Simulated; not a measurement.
# What each level gives and costs: LaF₃ (I4/mmm, 4 atoms in the cell)

```xyz
4
Lattice="-1.9454 1.9454 3.3421 1.9454 -1.9454 3.3421 1.9454 1.9454 -3.3421" Properties=species:S:1:pos:R:3 pbc="T T T"
La     0.0000     0.0000     0.0000
F      0.0000     1.9454     1.6711
F      1.9454     0.0000     1.6711
F      0.0000     0.0000     3.3421
```

Program: an electronic-structure code, default PAW files made with PBE; each row names its functional.

Base settings: basis.ecutwfc = 420 eV; kpoints.mp_grid.grid = 6 6 6; kpoints.mp_grid.shift = 0.5 0.5 0.5; hamiltonian.xc = hse06; hamiltonian.pseudopotentials = {kind: paw} (the program's default PAW files); scf.occupations.method = fixed.

Differences are taken from HSE06, a reference of convenience: it is no measurement, and no ranking of the functionals follows.

Core times come from one kind of shared machine and are given to one figure; runs under 30 s give none.

The starting cell comes from a database of computed structures (which also holds hypothetical and non-ambient phases and stackings), without a prior relaxation at this level. Its lattice was rescaled by a random factor within 2.5 % of one. In the base run, with a pressure of about -3 GPa the cell is away from its equilibrium volume at this level. The program's pressure includes its estimate of the finite-basis (Pulay) stress. Another mesh or the band path of this cell gives a smaller gap, so this value is not converged in the mesh.

| level | gap on the mesh less reference (eV) | pressure less reference (GPa) | core time / reference (rough) |
|---|---|---|---|
| PBEsol | -2.651 | -3.01 | – |
| PBE0 | 0.776 | -0.19 | 0.5 |
| HSE06 | 0.000 | 0.00 | 1 |

Keys are those of the program.
